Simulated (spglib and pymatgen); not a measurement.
Space group Cmc2₁ (No. 36); a = 3.860 Å, b = 13.135 Å, c = 5.566 Å, α = β = γ = 90.00°

```csv
atom,site,symmetry,x,y,z
Eu,4a,m..,0.0000,0.1516,0.7534
Mg,4a,m..,0.0000,0.5830,0.3048
H,4a,m..,0.0000,0.6664,0.0266
H,4a,m..,0.0000,0.2974,0.0044
H,4a,m..,0.0000,0.0669,0.3525
H,4a,m..,0.0000,0.4552,0.1573
```

Problem. List the strongest reflections for Ag Kα radiation (λ = 0.560885 Å).

Solution. Simulated powder pattern, Ag Kα, λ = 0.560885 Å (kinematic, ideal powder, no thermal factors, no anomalous dispersion; the 30 strongest lines at most, above 1 %, up to 2θ = 30°):

```
2θ (°)  I/Imax (%)          hkl
------  ----------  -----------
4.89           9.5        (020)
7.57            85        (021)
8.69            17        (110)
9.80            28        (040)
10.44          100        (111)
11.12           48        (130)
11.38           30        (041)
11.57           31        (002)
12.54           15        (131)
14.48           13        (112)
15.18           18        (042)
15.94           37        (151)
16.07           40        (132)
16.71           14        (200)
18.07           12        (023)
18.37           19        (221)
19.13           15        (170)
19.41          9.2        (240)
19.47           18        (113)
20.00          7.7  (043)+(171)
20.27           12        (241)
20.37           14        (202)
20.52           13        (081)
22.41           17        (172)
22.65           11        (242)
22.93           13        (153)
24.71          9.2        (223)
25.84          9.4        (134)
25.98          8.0        (311)
26.58           12        (281)
```

The structure is the DFT-relaxed one (GGA, GGA+U or r2SCAN) of Materials Project entry mp-643756. By spglib and pymatgen, symprec 0.01 Å.
